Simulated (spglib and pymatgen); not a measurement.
```xyz
12
Lattice="7.2630 0.0000 0.0000 0.0000 4.5937 0.0000 0.0000 0.0000 7.7738" Properties=species:S:1:pos:R:3 pbc="T T T"
Yb     0.1306     1.1484     5.3962
Yb     7.1324     3.4452     2.3776
Yb     3.5009     3.4452     1.5093
Yb     3.7621     1.1484     6.2645
Sb     4.9307     1.1484     3.2454
Sb     2.3323     3.4452     4.5284
Sb     5.9638     3.4452     7.1323
Sb     1.2992     1.1484     0.6415
Ir     2.1700     1.1484     3.1529
Ir     5.0930     3.4452     4.6209
Ir     1.4615     3.4452     7.0398
Ir     5.8016     1.1484     0.7340
```

Task: Find the space group, the conventional cell and the occupied Wyckoff positions.

Result: Orthorhombic, point group mmm, Pearson symbol oP12; the primitive cell holds 12 atoms. Sites, in one of the equivalent choices of origin:

Space group Pnma (No. 62); a = 7.2630 Å, b = 4.5937 Å, c = 7.7738 Å, α = β = γ = 90.00°

```
atom  site  symmetry       x       y       z
----  ----  --------  ------  ------  ------
Yb      4c       .m.  0.0180  0.2500  0.6942
Sb      4c       .m.  0.1789  0.2500  0.0825
Ir      4c       .m.  0.2988  0.2500  0.4056
```

Coordinates from mp-1102313 of the Materials Project (computed, not measured). Worked out with spglib and pymatgen to 0.01 Å.
